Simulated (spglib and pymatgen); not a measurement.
## CeSi₂Ru: one structure

This cell was written in a non-standard basis with a shifted origin.

```cif
data_Ce2Ru2Si4
_chemical_formula_sum 'Ce2 Ru2 Si4'
_space_group_name_H-M_alt 'P 1'
_space_group_IT_number 1
_cell_length_a 8.47901
_cell_length_b 9.23511
_cell_length_c 8.27178
_cell_angle_alpha 26.403
_cell_angle_beta 30.906
_cell_angle_gamma 39.780
loop_
_space_group_symop_operation_xyz
  'x, y, z'
loop_
_atom_site_label
_atom_site_type_symbol
_atom_site_fract_x
_atom_site_fract_y
_atom_site_fract_z
_atom_site_occupancy
Ce1 Ce 0.36352 0.95491 0.39389 1
Ce2 Ce 0.17076 0.45491 0.68413 1
Ru1 Ru 0.88272 0.45491 0.56110 1
Ru2 Ru 0.65156 0.95491 0.51692 1
Si1 Si 0.43513 0.45491 0.11538 1
Si2 Si 0.09915 0.95491 0.96264 1
Si3 Si 0.80647 0.45491 0.34075 1
Si4 Si 0.72781 0.95491 0.73727 1
```

**Question.** What is the symmetry of this crystal? Give space group, standard cell and sites.

**Answer.** Monoclinic, point group 2/m, Pearson symbol mP8; the primitive cell holds 8 atoms. Sites, in one of the equivalent choices of origin:

Space group P2₁/m (No. 11); a = 4.4677 Å, b = 4.1067 Å, c = 8.2718 Å, α = γ = 90.00°, β = 102.89°

```tsv
atom	site	symmetry	x	y	z
Ce	2e	m	0.0964	0.2500	0.7013
Si	2e	m	0.4607	0.2500	0.4089
Si	2e	m	0.8320	0.2500	0.0056
Ru	2e	m	0.3844	0.2500	0.1123
```

The structure is the DFT-relaxed one (GGA, GGA+U or r2SCAN) of Materials Project entry mp-1025521. (spglib and pymatgen; tolerance 0.01 Å.)
